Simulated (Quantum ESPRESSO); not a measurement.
**Convergence series on AlP (F-43m, 2 atoms in the cell)**

```xyz
2
Lattice="-2.7225 0.0000 2.7225 0.0000 2.7225 2.7225 -2.7225 2.7225 0.0000" Properties=species:S:1:pos:R:3 pbc="T T T"
Al     0.0000     0.0000     0.0000
P     -4.0838     4.0838     4.0838
```

Method: PBE, PseudoDojo standard norm-conserving (PBE) pseudopotentials (plane waves; Quantum ESPRESSO).

The starting cell comes from a database of computed structures (which also holds hypothetical and non-ambient phases and stackings), without a prior relaxation at this level. Its lattice was rescaled by a random factor within 2.5 % of one.

Held fixed: occupations = smearing; smearing = gauss; degauss = 0.00147 Ry; potentials = {Al: Al.upf, P: P.upf}; K_POINTS = automatic 8 8 8 0 0 0; conv_thr = 1e-10 Ry.

ΔF is the free energy per atom less that of the last row (90 Ry).

| ecutwfc | ΔF (meV/atom) | pressure (GPa) | gap on the mesh (eV) | plane waves |
|---|---|---|---|---|
| 18 Ry | 145.1 | 0.18 | 1.599 | 363 |
| 22 Ry | ___ | 1.67 | 1.578 | 531 |
| 27 Ry | 12.6 | 2.51 | 1.564 | 660 |
| 31 Ry | ___ | 2.80 | 1.561 | 821 |
| 36 Ry | 0.85 | 2.95 | 1.560 | 1003 |
| 40 Ry | 0.48 | 2.97 | 1.560 | 1211 |
| 45 Ry | 0.40 | 2.98 | 1.560 | 1411 |
| 52 Ry | 0.30 | 2.97 | 1.560 | 1759 |
| 58 Ry | 0.26 | 2.98 | 1.560 | 2085 |
| 68 Ry | 0.18 | 2.97 | 1.560 | 2637 |
| 79 Ry | 0.07 | 2.97 | 1.560 | 3250 |
| 90 Ry | 0.00 | 2.97 | 1.560 | 3972 |

Q: Fill in the missing entries.

A: 
- 22 Ry, ΔF (meV/atom): 49.5
- 31 Ry, ΔF (meV/atom): 3.7
